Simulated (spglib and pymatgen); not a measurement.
Space group Cc (No. 9); a = 15.2613 Å, b = 8.8362 Å, c = 9.2103 Å, α = γ = 90.00°, β = 123.84°

```tsv
atom	site	symmetry	x	y	z
Na	4a	1	0.2487	0.2511	0.4998
Ta	4a	1	0.1060	0.2514	0.0639
Ta	4a	1	0.3969	0.7433	0.4357
Si	4a	1	0.1439	0.6063	0.2500
Si	4a	1	0.0016	0.0381	0.2514
P	4a	1	0.3570	0.1058	0.2488
O	4a	1	0.1398	0.6364	0.4213
O	4a	1	0.0718	0.0700	0.9219
O	4a	1	0.4538	0.1791	0.4141
O	4a	1	0.3587	0.1336	0.0857
O	4a	1	0.4268	0.4310	0.0795
O	4a	1	0.0395	0.6803	0.0786
O	4a	1	0.2579	0.1792	0.2281
O	4a	1	0.0781	0.1454	0.2250
O	4a	1	0.1470	0.4238	0.2263
O	4a	1	0.2472	0.6861	0.2737
O	4a	1	0.4218	0.6461	0.2720
O	4a	1	0.3535	0.0655	0.7744
```

Do the factor-group analysis of the Γ-point phonons.

Point group m, 36 atoms in the primitive cell, 108 modes. Γ = 54A' + 54A''. Acoustic: 2A' + A''. IR active: 52A' + 53A''. Raman active: 52A' + 53A''. Silent: none. (Labels as in phonopy's character tables, standard setting.)

State what symmetry allows for the dielectric, piezoelectric and elastic tensors.


| Property | Value |
|---|---|
| Point group | m |
| Centre of inversion | no |
| Chiral (Sohncke) group | no |
| Spontaneous polarisation | allowed, components x, z |
| Dielectric tensor | 4 independent; non-zero ε11, ε22, ε33, ε13 |
| Piezoelectric tensor | 10 independent; non-zero d11, d12, d13, d15, d24, d26, d31, d32, d33, d35 |
| Elastic tensor | 13 independent; non-zero C11, C12, C13, C15, C22, C23, C25, C33, C35, C44, C46, C55, C66 |

(Cartesian frame: b along y, a along x; Voigt indices.)

Coordinates from mp-2713211 of the Materials Project (computed, not measured). Worked out with spglib and pymatgen to 0.01 Å.
